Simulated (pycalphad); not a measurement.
**Effect of Mg content in Cu-Mg**

Computed with pycalphad from the COST 507 light-alloy database (1999), at 1 atm. The database dates from 1999; later assessments differ in places, in temperatures and in the compounds included. Amounts are mole fractions of atoms. Kinetics are ignored, which matters at the lower temperatures.

Question: One of these alloys has its liquidus at 1331 K, its solidus at 1170 K, and holds fcc 1.00 at 675 K. Which?
(A) Cu-0.6493Mg (wt.%)
(B) Cu-0.8688Mg (wt.%)
(C) Cu-0.2149Mg (wt.%)
(D) Cu-0.323Mg (wt.%)

Answer: B, Cu-0.8688Mg (wt.%). The others: Cu-0.2149Mg (wt.%), liquidus 1352, solidus 1291; Cu-0.323Mg (wt.%), liquidus 1348, solidus 1265; Cu-0.6493Mg (wt.%), liquidus 1338, solidus 1203
